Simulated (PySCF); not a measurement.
CH6O3Si2, SMILES O[SiH]([SiH2]C=O)O.

Geometry optimised at B3LYP-D3(BJ)/def2-SVP. This is a generated structure with no PubChem entry under its InChIKey; it may be hypothetical. The values are those of a single conformer.

Computed with TDA-PBE/def2-SVPD (PySCF 2.14.0).

Vertical excitations. Isolated molecule, no solvent.

### Question
List the lowest excited states. (The exact figures need the calculation; the answer reports its results.)

### Answer

| state | energy (eV) | λ (nm) | f | main pairs |
|---|---|---|---|---|
| S1 | 3.11 | 399 | 0.004 | HOMO→LUMO 99 % |
| S2 | 4.00 | 310 | 0.008 | HOMO−1→LUMO 97 % |
| S3 | 4.39 | 282 | 0.003 | HOMO−2→LUMO 98 % |
| S4 | 4.64 | 267 | 0.000 | HOMO−3→LUMO 100 % |
| S5 | 5.01 | 247 | 0.038 | HOMO→LUMO+1 90 % |
| S6 | 5.27 | 235 | 0.011 | HOMO→LUMO+2 94 % |
| S7 | 5.85 | 212 | 0.013 | HOMO−4→LUMO 54 %, HOMO→LUMO+3 36 % |
| S8 | 5.96 | 208 | 0.006 | HOMO→LUMO+3 50 %, HOMO−1→LUMO+1 25 %, HOMO−4→LUMO 16 % |
| S9 | 6.06 | 205 | 0.001 | HOMO−5→LUMO 91 % |
| S10 | 6.11 | 203 | 0.021 | HOMO−1→LUMO+1 60 %, HOMO→LUMO+4 14 % |
| T1 | 2.46 | 504 | 0 | HOMO→LUMO 99 % |
| T2 | 3.79 | 327 | 0 | HOMO−1→LUMO 99 % |
| T3 | 4.35 | 285 | 0 | HOMO−2→LUMO 100 % |
| T4 | 4.62 | 268 | 0 | HOMO−3→LUMO 95 % |
Triplets are in the Tamm–Dancoff approximation.
